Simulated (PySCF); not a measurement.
Gas-phase reaction: 3 BF(OH)2 + 2 B3O3H3 → 6 HBO2 + 3 BH2F

Energies from PySCF, thermal terms from the rigid-rotor harmonic-oscillator model, ideal gas at 1 bar. † marks an energy on the PBE0/def2-TZVP geometry and frequencies; other levels use their own. MP2 freezes the core. 6-31G* has spherical d functions here. All species are closed-shell singlets. B3LYP is the form with VWN-RPA correlation. BF(OH)2, BH2F: computed as isolated molecules; such fragments, hydroxides, amides, oligomers or adducts are transient or little studied in the gas. MP2 isn't extrapolated to the basis-set limit.

```json
[
 {"level": "B3LYP/6-31G*", "ΔH°(298 K), kJ": "?"},
 {"level": "B3LYP/def2-TZVP†", "ΔH°(298 K), kJ": "1166"},
 {"level": "BLYP/def2-TZVP†", "ΔH°(298 K), kJ": "1037"},
 {"level": "HF/6-31G*", "ΔH°(298 K), kJ": "?"},
 {"level": "HF/def2-TZVP†", "ΔH°(298 K), kJ": "?"},
 {"level": "MP2/def2-SVP†", "ΔH°(298 K), kJ": "1216"},
 {"level": "PBE/def2-TZVP†", "ΔH°(298 K), kJ": "?"},
 {"level": "PBE0/def2-SVP†", "ΔH°(298 K), kJ": "1350"},
 {"level": "r2SCAN/def2-TZVP†", "ΔH°(298 K), kJ": "1283"},
 {"level": "ωB97X-V/def2-TZVP†", "ΔH°(298 K), kJ": "1295"}
]
```

Question: Complete the blanks.

Answer: 
- B3LYP/6-31G*, ΔH°(298 K), kJ: 1259
- HF/6-31G*, ΔH°(298 K), kJ: 1346
- HF/def2-TZVP†, ΔH°(298 K), kJ: 1306
- PBE/def2-TZVP†, ΔH°(298 K), kJ: 1170
